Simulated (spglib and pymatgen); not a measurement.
Space group Pmm2 (No. 25); a = 3.837 Å, b = 4.297 Å, c = 7.585 Å, α = β = γ = 90.00°

| atom | site | symmetry | x | y | z |
|---|---|---|---|---|---|
| Sm | 1b | mm2 | 0.0000 | 0.5000 | 0.0220 |
| Sm | 1a | mm2 | 0.0000 | 0.0000 | 0.4864 |
| Ga | 1c | mm2 | 0.5000 | 0.0000 | 0.8352 |
| Ga | 1c | mm2 | 0.5000 | 0.0000 | 0.1751 |
| Ga | 1d | mm2 | 0.5000 | 0.5000 | 0.6538 |
| Co | 1d | mm2 | 0.5000 | 0.5000 | 0.3275 |

All Ga atoms are moved by 0.15 Å along [111], the rest is kept.

**Question.** What space group results, and how do the sites split?

**Answer.** Triclinic, point group 1 (order 1, from 4), Pearson symbol aP6. (No energy is implied.) Sites in one of the equivalent settings:

Space group P1 (No. 1); a = 3.837 Å, b = 4.297 Å, c = 7.585 Å, α = β = γ = 90.00°

| atom | site | symmetry | x | y | z |
|---|---|---|---|---|---|
| Sm | 1a | 1 | 0.0000 | 0.5000 | 0.0220 |
| Sm | 1a | 1 | 0.0000 | 0.0000 | 0.4864 |
| Ga | 1a | 1 | 0.5157 | 0.0157 | 0.8509 |
| Ga | 1a | 1 | 0.5157 | 0.0157 | 0.1908 |
| Ga | 1a | 1 | 0.5157 | 0.5157 | 0.6696 |
| Co | 1a | 1 | 0.5000 | 0.5000 | 0.3275 |

Coordinates from mp-1219202 of the Materials Project (computed, not measured). Worked out with spglib and pymatgen to 0.01 Å.
